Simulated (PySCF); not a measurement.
Gas-phase reaction: 3 C4H8 (isobutene) ⇌ 2 C4H10 (isobutane) + 4 CH

Computed with PySCF (xtb for GFN2) and rigid-rotor harmonic-oscillator thermochemistry at 1 bar. The comparison is the NASA 1993 polynomial table, which mixes measured and estimated data. † marks an energy on the PBE0/def2-TZVP geometry and frequencies; other levels use their own. Open shells (unrestricted): CH (multiplicity 2, electronic degeneracy 4); the rest are closed-shell singlets. GFN2 has no spin-polarisation term. Spin-orbit splitting is ignored; it lowers the true energy and changes the entropy of CH. B3LYP is the form with VWN-RPA correlation. The harmonic model lacks anharmonicity and excited electronic states, which grow with temperature; levels with a mode under 35 cm⁻¹ are left out. Internal rotation in C4H8 (isobutene), C4H10 (isobutane) is treated as a harmonic vibration of one conformer, which makes the entropy rough. The table's entry may be an old estimate for CH (not checked at source). Warning, spin contamination: CH (B3LYP/def2-TZVP†, BLYP/def2-TZVP†, PBE/def2-SVP, PBE0/def2-SVP†, r2SCAN/def2-TZVP†, ωB97X-V/def2-TZVP†).

```json
[
 {"level": "table", "ΔH°(298 K), kJ": "2170.7", "minus table": "-", "ΔG°(1800 K), kJ": "1335.4"},
 {"level": "B3LYP/def2-TZVP†", "ΔH°(298 K), kJ": "2140.8", "minus table": "-29.9", "ΔG°(1800 K), kJ": "1312.7"},
 {"level": "BLYP/def2-TZVP†", "ΔH°(298 K), kJ": "2142.0", "minus table": "-28.7", "ΔG°(1800 K), kJ": "1313.9"},
 {"level": "GFN2-xTB", "ΔH°(298 K), kJ": "2512.1", "minus table": "341.4", "ΔG°(1800 K), kJ": "1720.0"},
 {"level": "PBE/def2-SVP", "ΔH°(298 K), kJ": "2317.2", "minus table": "146.5", "ΔG°(1800 K), kJ": "1497.5"},
 {"level": "PBE0/def2-SVP†", "ΔH°(298 K), kJ": "2256.9", "minus table": "86.2", "ΔG°(1800 K), kJ": "1428.9"},
 {"level": "r2SCAN/def2-TZVP†", "ΔH°(298 K), kJ": "2199.3", "minus table": "28.6", "ΔG°(1800 K), kJ": "1371.2"},
 {"level": "ωB97X-V/def2-TZVP†", "ΔH°(298 K), kJ": "2154.1", "minus table": "-16.6", "ΔG°(1800 K), kJ": "1326.1"}
]
```
